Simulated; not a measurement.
Worked example: self-consistent single point of Sc₂ZnSe₄ (P1, 7 atoms in the cell) in the unnamed code.

Computed with PBE (plane waves, PAW; the unnamed code).

```
Sc2ZnSe4
1.0
   -3.01725     3.01725     5.59958
    3.01725    -3.01725     5.59958
    3.01725     3.01725    -5.59958
Sc Zn Se
2 1 4
Direct
  0.48745   0.48208   0.98802
  0.25590   0.75350   0.49129
  0.00619   0.00032   0.99035
  0.38104   0.89407   0.02427
  0.87886   0.38012   0.99987
  0.13393   0.12164   0.51964
  0.60663   0.61827   0.48656
```

Reference input (self-consistent single point, DFT, PBE, plane waves, default PAW files): basis.ecutwfc = 420 eV; kpoints.mp_grid.grid = 3 3 4; hamiltonian.xc = pbe; hamiltonian.pseudopotentials = {kind: paw} (the program's default PAW files); scf.occupations.method = cold; scf.occupations.width = 0.272 eV. This run's input differs from it in these lines:

Input for the unnamed code:
```diff
@@ -14,3 +14,3 @@
 basis:
-  ecutwfc: 420.0 eV
+  ecutwfc: 250.0 eV
 kpoints:
```

Output, abridged:

```
SCF iter   1: F=—  HF=-29471.921561 eV  |F-HF|=—  |Δ(HF+E_count)|=         —  Δρ=8.15e-3  dr2=5.87e-2  ethr=1.77e-3  ⟨swp⟩=5.8  Hψ=4213  notcnv=0
all-band conjugate gradients solve this SCF's bands
preconditioner: auto → Resta (q_TF=auto, 2.415 Å⁻¹)
SCF iter   2: F=—  HF=-29471.605520 eV  |F-HF|=—  |Δ(HF+E_count)|=   3.16e-1  S|Δr|=   2.66e-6  Δρ=7.95e-3  dr2=7.94e-2  ethr=5.99e-5  ⟨swp⟩=3.0  Hψ=2301  notcnv=0
   [... lines left out ...]
SCF iter   8: F=—  HF=-29471.588545 eV  |F-HF|=—  |Δ(HF+E_count)|=   1.40e-6  S|Δr|=   1.46e-8  Δρ=1.22e-5  dr2=6.56e-7  ethr=2.45e-9  ⟨swp⟩=2.0  Hψ=1471  notcnv=0
SCF iter   9: F=—  HF=-29471.588545 eV  |F-HF|=—  |Δ(HF+E_count)|=   1.48e-7  S|Δr|=   1.15e-8  Δρ=5.47e-6  dr2=1.16e-7  ethr=6.69e-10  ⟨swp⟩=2.0  Hψ=1984  notcnv=0
SCF iter  10: F=-29471.588545 eV  HF=-29471.588545 eV  |F-HF|=5.89e-9  |Δ(HF+E_count)|=   3.56e-8  S|Δr|=   5.68e-9  Δρ=1.48e-6  dr2=8.20e-9  ethr=1.02e-10  ⟨swp⟩=7.8  Hψ=3347  notcnv=0
SCF 1 converged in 10 iterations: F = -29471.588545 eV  dr2 = 8.20e-9
Stability not checked (fill_not_monotonic)
Free energy (F): -29471.588545 eV
F+E_penalty+E_count: -29471.588548 eV  (lagrangian_ev)
Internal energy: -29471.588546 eV  (E = F + TS)
E sigma→0 (E₀):  -29471.588545 eV
Entropy (-TS):   0.000000 eV (0.000 meV/atom)
Fermi energy:    5.875456 eV
--- Forces (eV/Å), atoms counted from 1 ---
  atom   1  Sc     0.72727135     0.32286742     1.29842223
  atom   2  Sc     0.53170838     0.33128628    -1.72934766
  atom   3  Zn     0.10919271    -0.20571208    -0.04356524
   [... lines left out ...]
  atom   7  Se    -0.34034733     1.39324979     0.68900265
--- Stress (GPa, compression-positive) ---
        1.470998      -0.820257       0.497637
       -0.820257       1.342328       1.308887
        0.497637       1.308887       1.652778
  P = ⅓ Tr σ = 1.4887 GPa (14.887 kbar)
  The stress holds the Pulay correction. Without it, at fixed plane waves, as pw.x and ABINIT print it: P = -17.3181 GPa
```

The run converged in 10 iterations. Against the reference run the free energy rises by 465 meV/atom, the pressure hardly changes (1.45 to 1.49 GPa), the largest force moves little (1.837 to 1.839 eV/Å) and the gap on the mesh goes from 1.890 to 1.911 eV.

The starting cell was generated: these elements placed on a structure prototype, without a prior relaxation; it need not be a known phase or ordering of this composition. Its atoms were displaced at random. Forces in this geometry exceed 1 eV/Å. The unnamed code's pressure includes its estimate of the finite-basis (Pulay) stress. Without the estimate this run gives -17.32 GPa. The cutoff lies below the one recommended for these files.
